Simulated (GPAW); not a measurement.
# Screening of a field by 1T-NiSeTe monolayer

Wanted: the out-of-plane polarisability of 1T-NiSeTe monolayer.

Program: GPAW 26.7.0. Level of theory: GPAW, PAW setups; layer in a repeated cell with vacuum, relaxation of atoms and in-plane cell, in the first sound run; inputs show where later runs differ. Results are calculated unless marked as measured.

## 1. Starting point

The cell holds 3 atoms: 1 Te, 1 Ni and 1 Se. Cell: a = 3.665 Å, b = 3.665 Å, c = 18.351 Å, α = 90.0°, β = 90.0°, γ = 120.0°. Vacuum lies along c.

## 2. Relaxing the atoms

The atoms are relaxed first, since the surface dipole, and with it the work function, follows the positions of the outer layers.

Input file run.py:

```python
import json
import numpy as np
from ase import Atoms
from ase.filters import FrechetCellFilter
from ase.optimize import BFGS
from gpaw import GPAW, PW

slab = Atoms(
    ['Te', 'Ni', 'Se'],
    positions=[
        [1.83250, 1.05799, 8.00000],
        [0.00000, 0.00000, 9.36119],
        [-0.00000, 2.11599, 10.35088]],
    cell=[[3.665, 0.0, 0.0], [-1.8325, 3.17398, 0.0], [0.0, 0.0, 18.3509]],
    pbc=[True, True, True])

slab.calc = GPAW(mode=PW(600), xc='PBE', kpts={'size': (9, 9, 1), 'gamma': True},
                 occupations={'name': 'fermi-dirac', 'width': 0.05}, nbands='160%',
                 convergence={'density': 1e-05}, maxiter=200,
                 symmetry={'tolerance': 1e-3}, txt='slab.txt')
result = {}
# The in-plane cell is free; stress needs a cell that repeats along all three vectors
path = []
opt = BFGS(FrechetCellFilter(slab, mask=[1, 1, 0, 0, 0, 1]), maxstep=0.2)
opt.attach(lambda: path.append((slab.get_potential_energy(), slab.positions.tolist(), slab.get_forces().tolist())))
result['relaxed'] = bool(opt.run(fmax=0.02, steps=45))
result['path'] = path
result['cell'] = slab.cell.tolist()
print('in-plane lattice', slab.cell.cellpar().round(4)[[0, 1, 5]])
energy = slab.get_potential_energy()
fermi = slab.calc.get_fermi_level()
v = slab.calc.get_electrostatic_potential().mean((0, 1)) - fermi
n = slab.calc.get_pseudo_density().mean((0, 1))
L = slab.cell[2, 2]
z = np.arange(len(v)) * L / len(v)
low, high = slab.positions[:, 2].min(), slab.positions[:, 2].max()
below, above = np.interp([low - 5.8, high + 5.8], z, v)
slopes = [np.interp(x, z, np.gradient(v, z)) for x in (low - 5.8, high + 5.8)]
eps = np.array([[slab.calc.get_eigenvalues(k, s) for k in range(len(slab.calc.get_ibz_k_points()))]
                for s in range(slab.calc.get_number_of_spins())]) - fermi
top, bottom = eps[eps < 0].max(), eps[eps > 0].min()
dipole = slab.get_dipole_moment()[2]
print(f'energy {energy:.4f} eV, Fermi level {fermi:.4f} eV, dipole {dipole:.5f} e A')
print(f'potential 5.8 A off the faces, from the Fermi level: lower {below:.4f} eV, upper {above:.4f} eV')
print(f'slope of the potential there: lower {slopes[0]:.5f}, upper {slopes[1]:.5f} eV/A')
print(f'nearest levels on the mesh: {top:.4f} and {bottom:.4f} eV')
print('magnetic moment', round(slab.get_magnetic_moment(), 3))
result.update(energy=energy, fermi=fermi, dipole=dipole, below=below, above=above, slopes=slopes, edges=[top, bottom],
              z=z.tolist(), v=v.tolist(), n=n.tolist(), positions=slab.positions.tolist(),
              forces=slab.get_forces(apply_constraint=False).tolist(), moments=slab.get_magnetic_moments().tolist())
json.dump(result, open('result.json', 'w'))
```

Launch:

```bash
> OMP_NUM_THREADS=1 OPENBLAS_NUM_THREADS=1 python run.py
```

Output:

```text
Step          Energy          fmax
BFGS:    0      -14.340181        1.768475
BFGS:    1      -14.420916        1.370278
BFGS:    2      -14.532067        0.196315
BFGS:    3      -14.533697        0.147646
BFGS:    4      -14.535573        0.159417
BFGS:    5      -14.538459        0.134352
BFGS:    6      -14.541226        0.160706
BFGS:    7      -14.542687        0.114072
BFGS:    8      -14.543066        0.058427
BFGS:    9      -14.543221        0.034844
BFGS:   10      -14.543305        0.013588
in-plane lattice [  3.6743   3.6743 120.    ]
energy -14.5377 eV, Fermi level -1.2005 eV, dipole -0.06852 e A
potential 5.8 A off the faces, from the Fermi level: lower 4.6035 eV, upper 4.8438 eV
slope of the potential there: lower -0.05765, upper -0.05769 eV/A
nearest levels on the mesh: -0.1446 and 0.0769 eV
magnetic moment 0.0
```

The job ended after 7.4 min (1 thread of Arm Neoverse V2, shared host; peak memory 0.41 GiB).

This run has no spin polarisation, although Ni can carry a moment.

This step gave:

| Quantity | Value |
| --- | --- |
| dipole along the normal | -0.06852 e·Å |
| levels nearest the Fermi level on the mesh | -0.1446, 0.07688 eV from the Fermi level |

Table of electrostatic potential energy of an electron (without an applied field's), less the Fermi level, planar mean by z:

z (Å), electrostatic potential energy of an electron (without an applied field's), less the Fermi level, planar mean (eV) and a bar from the least value:
```
      0.0        4.7 ##############################
      0.5        4.7 ##############################
      1.0        4.7 ##############################
      1.5        4.6 ##############################
      2.0        4.6 ##############################
      2.5        4.6 #############################
      3.0        4.6 #############################
      3.5        4.5 #############################
      4.0        4.5 #############################
      4.5        4.5 #############################
      5.0        4.4 #############################
      5.5        4.3 #############################
      6.0        4.0 #############################
      6.5        3.1 ############################
      7.0       -0.5 #######################
      7.5      -11.1 ##########
      8.0      -19.1 
      8.5       -8.7 #############
      9.0       -7.2 ###############
      9.5       -7.8 ##############
     10.0       -7.7 ##############
     10.5      -16.1 ####
     11.0       -4.3 ##################
     11.5        2.8 ###########################
     12.0        4.5 #############################
     12.5        4.9 ##############################
     13.0        5.0 ##############################
     13.5        5.0 ##############################
     14.0        5.0 ##############################
     14.5        4.9 ##############################
     15.0        4.9 ##############################
     15.5        4.9 ##############################
     16.0        4.9 ##############################
     16.5        4.8 ##############################
     17.0        4.8 ##############################
     17.5        4.8 ##############################
     18.0        4.7 ##############################
```

The pseudo valence density, planar mean oscillates, so the rows of the table below give means over windows of 1 Å about each position, cut where the curve ends. Its maxima inside the range that stand out by 2 % of the span (Å: e/Å³): 7.3: 0.273, 9.3: 1.86, 10.8: 0.314. Its minima: 7.9: 0.109, 10.5: 0.196.

Table of pseudo valence density, planar mean by z; means over each step:

z (Å), pseudo valence density, planar mean (e/Å³) and a bar:
```
        4       0.00 
        5       0.00 
        6       0.02 
        7       0.17 #####
        8       0.23 ######
        9       1.11 ##############################
       10       0.60 ################
       11       0.23 ######
       12       0.04 #
       13       0.00 
       14       0.00
```

The relaxation lowered the energy of the cell by 0.205 eV (energies extrapolated to zero smearing; the optimiser's log prints free energies). The largest force left on a free atom is 0.014 eV/Å.

## 3. The slab's potential

With the geometry fixed, the planar mean of the potential gives the vacuum level on each side.

This step: GPAW, PAW setups; slab in vacuum (GPAW 26.7.0).

The cell differs from the one that the last finished run ended in (c 18.351 → 18.585 Å).

run.py: that of step 2 with these lines changed.

```diff
@@ -3,4 +3,2 @@
 from ase import Atoms
-from ase.filters import FrechetCellFilter
-from ase.optimize import BFGS
 from gpaw import GPAW, PW
@@ -10,21 +8,14 @@
     positions=[
-        [1.83250, 1.05799, 8.00000],
-        [0.00000, 0.00000, 9.36119],
-        [-0.00000, 2.11599, 10.35088]],
-    cell=[[3.665, 0.0, 0.0], [-1.8325, 3.17398, 0.0], [0.0, 0.0, 18.3509]],
-    pbc=[True, True, True])
+        [1.83714, 1.06067, 8.00000],
+        [-0.00000, -0.00000, 9.38326],
+        [-0.00000, 2.12134, 10.58463]],
+    cell=[[3.67427, 0.0, 0.0], [-1.83714, 3.18201, 0.0], [0.0, 0.0, 18.5846]],
+    pbc=[True, True, False])
 
-slab.calc = GPAW(mode=PW(600), xc='PBE', kpts={'size': (9, 9, 1), 'gamma': True},
+slab.calc = GPAW(mode=PW(400), xc='PBE', kpts={'size': (9, 9, 1), 'gamma': True},
                  occupations={'name': 'fermi-dirac', 'width': 0.05}, nbands='160%',
                  convergence={'density': 1e-05}, maxiter=200,
+                 poissonsolver={'dipolelayer': 'xy'},
                  symmetry={'tolerance': 1e-3}, txt='slab.txt')
 result = {}
-# The in-plane cell is free; stress needs a cell that repeats along all three vectors
-path = []
-opt = BFGS(FrechetCellFilter(slab, mask=[1, 1, 0, 0, 0, 1]), maxstep=0.2)
-opt.attach(lambda: path.append((slab.get_potential_energy(), slab.positions.tolist(), slab.get_forces().tolist())))
-result['relaxed'] = bool(opt.run(fmax=0.02, steps=45))
-result['path'] = path
-result['cell'] = slab.cell.tolist()
-print('in-plane lattice', slab.cell.cellpar().round(4)[[0, 1, 5]])
 energy = slab.get_potential_energy()
```

Output:

```text
energy -14.4778 eV, Fermi level -1.2492 eV, dipole -0.04918 e A
potential 5.8 A off the faces, from the Fermi level: lower 4.3520 eV, upper 5.1100 eV
slope of the potential there: lower -0.00013, upper -0.00016 eV/A
nearest levels on the mesh: -0.1450 and 0.0765 eV
magnetic moment 0.0
```

Elapsed: 25 s, on 1 thread; peak memory 0.2 GiB.

This step gave:

- dipole along the normal: -0.04918 e·Å
- levels nearest the Fermi level on the mesh: -0.1450, 0.07649 eV from the Fermi level
- upper work function: 5.110 eV
- lower work function: 4.352 eV

Electrostatic potential energy of an electron (without an applied field's), less the Fermi level, planar mean against z:

| z (Å) | electrostatic potential energy of an electron (without an applied field's), less the Fermi level, planar mean (eV) |
| --- | --- |
| 0.0 | 4.73 |
| 0.5 | 4.35 |
| 1.0 | 4.35 |
| 1.5 | 4.35 |
| 2.0 | 4.35 |
| 2.5 | 4.35 |
| 3.0 | 4.35 |
| 3.5 | 4.35 |
| 4.0 | 4.35 |
| 4.5 | 4.35 |
| 5.0 | 4.33 |
| 5.5 | 4.28 |
| 6.0 | 4.08 |
| 6.5 | 3.32 |
| 7.0 | 0.478 |
| 7.5 | -8.74 |
| 8.0 | -19.4 |
| 8.5 | -10.4 |
| 9.0 | -6.66 |
| 9.5 | -8.30 |
| 10.0 | -6.79 |
| 10.5 | -15.7 |
| 11.0 | -6.52 |
| 11.5 | 2.11 |
| 12.0 | 4.40 |
| 12.5 | 4.94 |
| 13.0 | 5.07 |
| 13.5 | 5.10 |
| 14.0 | 5.11 |
| 14.5 | 5.11 |
| 15.0 | 5.11 |
| 15.5 | 5.11 |
| 16.0 | 5.11 |
| 16.5 | 5.11 |
| 17.0 | 5.11 |
| 17.5 | 5.11 |
| 18.0 | 5.11 |

Table of pseudo valence density, planar mean by z:

| z (Å) | pseudo valence density, planar mean (e/Å³) |
| --- | --- |
| 0.00 | 0 |
| 0.41 | 0 |
| 1.03 | 0 |
| 1.45 | 0 |
| 2.06 | 0 |
| 2.48 | 0 |
| 2.89 | 3.6e-6 |
| 3.51 | 1.8e-5 |
| 3.92 | 5.0e-5 |
| 4.54 | 2.3e-4 |
| 4.96 | 6.7e-4 |
| 5.37 | 0.00196 |
| 5.99 | 0.0102 |
| 6.40 | 0.0311 |
| 7.02 | 0.145 |
| 7.43 | 0.274 |
| 7.85 | 0.141 |
| 8.47 | 0.366 |
| 8.88 | 0.595 |
| 9.50 | 1.74 |
| 9.91 | 0.594 |
| 10.53 | 0.210 |
| 10.94 | 0.317 |
| 11.36 | 0.185 |
| 11.98 | 0.0348 |
| 12.39 | 0.0103 |
| 13.01 | 0.00173 |
| 13.42 | 5.5e-4 |
| 13.84 | 1.8e-4 |
| 14.45 | 3.4e-5 |
| 14.87 | 1.2e-5 |
| 15.49 | 0 |
| 15.90 | 0 |
| 16.31 | 0 |
| 16.93 | 0 |
| 17.35 | 0 |
| 17.97 | 0 |
| 18.38 | 0 |

The potential is flat to 1.6e-4 eV/Å where it is read, so the vacuum is wide enough.

## 4. Field on

A uniform field along the normal polarises the slab; the atoms stay fixed, so this is the electronic response alone.

run.py: that of step 3 with these lines changed.

```diff
@@ -4,2 +4,3 @@
 from gpaw import GPAW, PW
+from gpaw.external import ConstantElectricField
 
@@ -18,2 +19,3 @@
                  poissonsolver={'dipolelayer': 'xy'},
+                 external=ConstantElectricField(-0.2, [0, 0, 1]),
                  symmetry={'tolerance': 1e-3}, txt='slab.txt')
```

Output:

```text
energy -14.4944 eV, Fermi level -1.2322 eV, dipole -0.11658 e A
potential 5.8 A off the faces, from the Fermi level: lower 3.8046 eV, upper 5.6095 eV
slope of the potential there: lower -0.00028, upper -0.00031 eV/A
nearest levels on the mesh: -0.1465 and 0.0775 eV
magnetic moment 0.0
```

Elapsed: 1.8 min, on 1 thread; peak memory 0.28 GiB.

This step gave:

| Property | Result |
| --- | --- |
| dipole along the normal | -0.1166 e·Å |
| levels nearest the Fermi level on the mesh | -0.1465, 0.07747 eV from the Fermi level |
| potential below the slab, the applied field's own ramp left out | 3.805 eV from the Fermi level |
| potential above the slab, the applied field's own ramp left out | 5.610 eV from the Fermi level |

Electrostatic potential energy of an electron (without an applied field's), less the Fermi level, planar mean against z:

| z (Å) | electrostatic potential energy of an electron (without an applied field's), less the Fermi level, planar mean (eV) |
| --- | --- |
| 0.0 | 4.71 |
| 0.5 | 3.80 |
| 1.0 | 3.81 |
| 1.5 | 3.80 |
| 2.0 | 3.80 |
| 2.5 | 3.81 |
| 3.0 | 3.80 |
| 3.5 | 3.80 |
| 4.0 | 3.80 |
| 4.5 | 3.80 |
| 5.0 | 3.79 |
| 5.5 | 3.74 |
| 6.0 | 3.55 |
| 6.5 | 2.83 |
| 7.0 | 0.0461 |
| 7.5 | -9.09 |
| 8.0 | -19.7 |
| 8.5 | -10.5 |
| 9.0 | -6.72 |
| 9.5 | -8.26 |
| 10.0 | -6.64 |
| 10.5 | -15.4 |
| 11.0 | -6.19 |
| 11.5 | 2.52 |
| 12.0 | 4.86 |
| 12.5 | 5.42 |
| 13.0 | 5.56 |
| 13.5 | 5.60 |
| 14.0 | 5.61 |
| 14.5 | 5.61 |
| 15.0 | 5.61 |
| 15.5 | 5.61 |
| 16.0 | 5.61 |
| 16.5 | 5.61 |
| 17.0 | 5.61 |
| 17.5 | 5.61 |
| 18.0 | 5.61 |

The dipole is now -0.117 e Å, against -0.049 in the run without a field.

## 5. Field on

run.py: that of step 4 with these lines changed.

```diff
@@ -19,3 +19,3 @@
                  poissonsolver={'dipolelayer': 'xy'},
-                 external=ConstantElectricField(-0.2, [0, 0, 1]),
+                 external=ConstantElectricField(-0.1, [0, 0, 1]),
                  symmetry={'tolerance': 1e-3}, txt='slab.txt')
```

Output:

```text
energy -14.4844 eV, Fermi level -1.2400 eV, dipole -0.08278 e A
potential 5.8 A off the faces, from the Fermi level: lower 4.0771 eV, upper 5.3588 eV
slope of the potential there: lower -0.00020, upper -0.00024 eV/A
nearest levels on the mesh: -0.1457 and 0.0770 eV
magnetic moment 0.0
```

The job ended after 1.8 min (1 thread; peak memory 0.28 GiB).

This step gave:

| Property | Result |
| --- | --- |
| dipole along the normal | -0.08278 e·Å |
| levels nearest the Fermi level on the mesh | -0.1457, 0.07696 eV from the Fermi level |
| potential below the slab, the applied field's own ramp left out | 4.077 eV from the Fermi level |
| potential above the slab, the applied field's own ramp left out | 5.359 eV from the Fermi level |

Table of electrostatic potential energy of an electron (without an applied field's), less the Fermi level, planar mean by z:

| z (Å) | electrostatic potential energy of an electron (without an applied field's), less the Fermi level, planar mean (eV) |
| --- | --- |
| 0.0 | 4.72 |
| 0.5 | 4.08 |
| 1.0 | 4.08 |
| 1.5 | 4.08 |
| 2.0 | 4.08 |
| 2.5 | 4.08 |
| 3.0 | 4.08 |
| 3.5 | 4.08 |
| 4.0 | 4.08 |
| 4.5 | 4.07 |
| 5.0 | 4.06 |
| 5.5 | 4.01 |
| 6.0 | 3.82 |
| 6.5 | 3.08 |
| 7.0 | 0.262 |
| 7.5 | -8.92 |
| 8.0 | -19.6 |
| 8.5 | -10.4 |
| 9.0 | -6.69 |
| 9.5 | -8.28 |
| 10.0 | -6.72 |
| 10.5 | -15.6 |
| 11.0 | -6.36 |
| 11.5 | 2.32 |
| 12.0 | 4.63 |
| 12.5 | 5.18 |
| 13.0 | 5.31 |
| 13.5 | 5.35 |
| 14.0 | 5.36 |
| 14.5 | 5.36 |
| 15.0 | 5.36 |
| 15.5 | 5.36 |
| 16.0 | 5.36 |
| 16.5 | 5.36 |
| 17.0 | 5.36 |
| 17.5 | 5.36 |
| 18.0 | 5.36 |

The dipole is now -0.0828 e Å, against -0.049 in the run without a field.

## 6. In a field

run.py: that of step 5 with these lines changed.

```diff
@@ -19,3 +19,3 @@
                  poissonsolver={'dipolelayer': 'xy'},
-                 external=ConstantElectricField(-0.1, [0, 0, 1]),
+                 external=ConstantElectricField(-0.05, [0, 0, 1]),
                  symmetry={'tolerance': 1e-3}, txt='slab.txt')
```

Output:

```text
energy -14.4807 eV, Fermi level -1.2444 eV, dipole -0.06587 e A
potential 5.8 A off the faces, from the Fermi level: lower 4.2143 eV, upper 5.2342 eV
slope of the potential there: lower -0.00017, upper -0.00020 eV/A
nearest levels on the mesh: -0.1453 and 0.0767 eV
magnetic moment 0.0
```

Run time: 1.9 min. Hardware: 1 thread; peak memory 0.28 GiB.

Table of electrostatic potential energy of an electron (without an applied field's), less the Fermi level, planar mean by z:

| z (Å) | electrostatic potential energy of an electron (without an applied field's), less the Fermi level, planar mean (eV) |
| --- | --- |
| 0.0 | 4.72 |
| 0.5 | 4.21 |
| 1.0 | 4.21 |
| 1.5 | 4.21 |
| 2.0 | 4.21 |
| 2.5 | 4.21 |
| 3.0 | 4.21 |
| 3.5 | 4.21 |
| 4.0 | 4.21 |
| 4.5 | 4.21 |
| 5.0 | 4.19 |
| 5.5 | 4.14 |
| 6.0 | 3.95 |
| 6.5 | 3.20 |
| 7.0 | 0.370 |
| 7.5 | -8.83 |
| 8.0 | -19.5 |
| 8.5 | -10.4 |
| 9.0 | -6.68 |
| 9.5 | -8.29 |
| 10.0 | -6.75 |
| 10.5 | -15.6 |
| 11.0 | -6.44 |
| 11.5 | 2.21 |
| 12.0 | 4.52 |
| 12.5 | 5.06 |
| 13.0 | 5.19 |
| 13.5 | 5.22 |
| 14.0 | 5.23 |
| 14.5 | 5.23 |
| 15.0 | 5.23 |
| 15.5 | 5.23 |
| 16.0 | 5.23 |
| 16.5 | 5.23 |
| 17.0 | 5.23 |
| 17.5 | 5.23 |
| 18.0 | 5.23 |

## 7. Field on

run.py: that of step 6 with these lines changed.

```diff
@@ -19,3 +19,3 @@
                  poissonsolver={'dipolelayer': 'xy'},
-                 external=ConstantElectricField(-0.05, [0, 0, 1]),
+                 external=ConstantElectricField(0.05, [0, 0, 1]),
                  symmetry={'tolerance': 1e-3}, txt='slab.txt')
```

Output:

```text
energy -14.4757 eV, Fermi level -1.2543 eV, dipole -0.03204 e A
potential 5.8 A off the faces, from the Fermi level: lower 4.4903 eV, upper 4.9864 eV
slope of the potential there: lower -0.00010, upper -0.00012 eV/A
nearest levels on the mesh: -0.1446 and 0.0763 eV
magnetic moment 0.0
```

The job ended after 1.9 min (1 thread; peak memory 0.28 GiB).

Table of electrostatic potential energy of an electron (without an applied field's), less the Fermi level, planar mean by z:

z (Å), electrostatic potential energy of an electron (without an applied field's), less the Fermi level, planar mean (eV) and a bar from the least value:
```
      0.0        4.7 ##############################
      0.5        4.5 #############################
      1.0        4.5 #############################
      1.5        4.5 #############################
      2.0        4.5 #############################
      2.5        4.5 #############################
      3.0        4.5 #############################
      3.5        4.5 #############################
      4.0        4.5 #############################
      4.5        4.5 #############################
      5.0        4.5 #############################
      5.5        4.4 #############################
      6.0        4.2 #############################
      6.5        3.4 ############################
      7.0        0.6 #########################
      7.5       -8.7 #############
      8.0      -19.4 
      8.5      -10.3 ###########
      9.0       -6.6 ################
      9.5       -8.3 ##############
     10.0       -6.8 ###############
     10.5      -15.7 ####
     11.0       -6.6 ################
     11.5        2.0 ##########################
     12.0        4.3 #############################
     12.5        4.8 ##############################
     13.0        4.9 ##############################
     13.5        5.0 ##############################
     14.0        5.0 ##############################
     14.5        5.0 ##############################
     15.0        5.0 ##############################
     15.5        5.0 ##############################
     16.0        5.0 ##############################
     16.5        5.0 ##############################
     17.0        5.0 ##############################
     17.5        5.0 ##############################
     18.0        5.0 ##############################
```

## 8. In a field

run.py: that of step 7 with these lines changed.

```diff
@@ -19,3 +19,3 @@
                  poissonsolver={'dipolelayer': 'xy'},
-                 external=ConstantElectricField(0.05, [0, 0, 1]),
+                 external=ConstantElectricField(0.1, [0, 0, 1]),
                  symmetry={'tolerance': 1e-3}, txt='slab.txt')
```

Output:

```text
energy -14.4746 eV, Fermi level -1.2598 eV, dipole -0.01510 e A
potential 5.8 A off the faces, from the Fermi level: lower 4.6293 eV, upper 4.8631 eV
slope of the potential there: lower -0.00007, upper -0.00008 eV/A
nearest levels on the mesh: -0.1442 and 0.0760 eV
magnetic moment 0.0
```

Run time: 1.8 min. Hardware: 1 thread; peak memory 0.28 GiB.

The dipole is now -0.0151 e Å, against -0.049 in the run without a field.

[end of part 1 of 2]

[Logs are printed without paths, hosts, clocks, repeated set-up lines and the standing remarks that a program may print on its own settings, such as how far it seeks lower states.]

[Hosts, paths, dates, database ids (printed as entryN), source tags and the programs' standing remarks are cut or masked in the printed files.]
